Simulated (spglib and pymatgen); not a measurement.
A powder of CeAlCu is hexagonal.

Simulated powder pattern, Cu Kα, λ = 1.54184 Å (kinematic, ideal powder, no thermal factors, no anomalous dispersion; the 18 strongest lines at most, above 1 %, up to 2θ = 90°):

| 2θ (°) | I/Imax (%) |
|---|---|
| 14.27 | 11 |
| 21.62 | 19 |
| 24.85 | 23 |
| 28.77 | 32 |
| 33.17 | 75 |
| 36.28 | 100 |
| 38.38 | 27 |
| 43.76 | 13 |
| 44.07 | 22 |
| 44.47 | 15 |
| 50.98 | 8.9 |
| 53.22 | 19 |
| 53.48 | 11 |
| 58.10 | 29 |
| 59.84 | 15 |
| 69.93 | 14 |
| 71.50 | 16 |
| 75.92 | 11 |

Q: Index the lines and give the lattice centring and cell parameters.

A: Centring P, a = b = 7.1660 Å, c = 4.1099 Å, α = β = 90.00°, γ = 120.00°. Lines: 14.27° (1 0 -1 0), 21.62° (0001), 24.85° (1 1 -2 0), 28.77° (2 0 -2 0), 33.17° (1 1 -2 1), 36.28° (2 0 -2 1), 38.38° (2 1 -3 0), 43.76° (3 0 -3 0), 44.07° (0002), 44.47° (2 1 -3 1), 50.98° (2 2 -4 0), 53.22° (3 1 -4 0), 53.48° (2 0 -2 2), 58.10° (3 1 -4 1), 59.84° (2 1 -3 2), 69.93° (3 2 -5 1), 71.50° (3 1 -4 2), 75.92° (2 0 -2 3). The structure behind the pattern has space group P-62m (No. 189); the lines alone need not fix it.

Coordinates from mp-1079868 of the Materials Project (computed, not measured). By spglib and pymatgen, symprec 0.01 Å.
